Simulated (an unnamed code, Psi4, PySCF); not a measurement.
Process, species as SMILES: [SiH3][SiH2] (Si2H5) → [SiH3][SiH2-] (an electron is taken up)

Property: adiabatic electron affinity (0 K, with zero-point energies), in eV. Positive where the reaction releases energy. Terms: 6-31G* and kin with 6d, 5d where marked; 6-311+G** with 5d, 6d on Na to Ar in the unnamed code; frozen cores in correlated levels; spin-orbit terms left out; open shells spin-unrestricted; dispersion terms only where a functional's name holds one; non-relativistic. Ab initio and DFT rows: single points at B3LYP-D3(BJ) geometries (unnamed code), with unscaled harmonic terms from B3LYP/6-31G* at its own minima. Anions need diffuse functions, which STO-3G, LANL2DZ, def2-SVP, cc-pVDZ and Pople sets without + lack.

```tsv
level	program	adiabatic electron affinity (0 K, with zero-point energies) (eV)
HF/6-311+G**	unnamed code	0.60
PBE/6-31G*	unnamed code	1.61
B3LYP/STO-3G	unnamed code	-2.59
B3LYP/6-31G	unnamed code	1.63
B3LYP/6-31G*	unnamed code	1.59
B3LYP/6-31+G*	unnamed code	1.81
B3LYP/def2-SVP	unnamed code	1.64
PBE0/6-31G*	unnamed code	1.56
PBE0/6-311+G**	unnamed code	1.74
M06-2X/6-311+G**	PySCF	1.71
wB97X-D/6-31G*	Psi4	1.61
wB97X-D/6-311+G**	Psi4	1.78
MP2/STO-3G	unnamed code	-3.87
B3PW91/6-31G* (5d)	PySCF	1.61
PBE/def2-TZVPD	unnamed code	1.82
wB97M-V/def2-TZVPD	unnamed code	1.85
```

No value to compare with is used here. The 14 habitual levels span -3.87 (MP2/STO-3G) to 1.81 eV (B3LYP/6-31+G*); wB97M-V/def2-TZVPD gives 1.85.

The levels are drawn from those run, B3LYP/6-31G* more often than the rest, none by its result; runs whose electronic state is in doubt are left out.
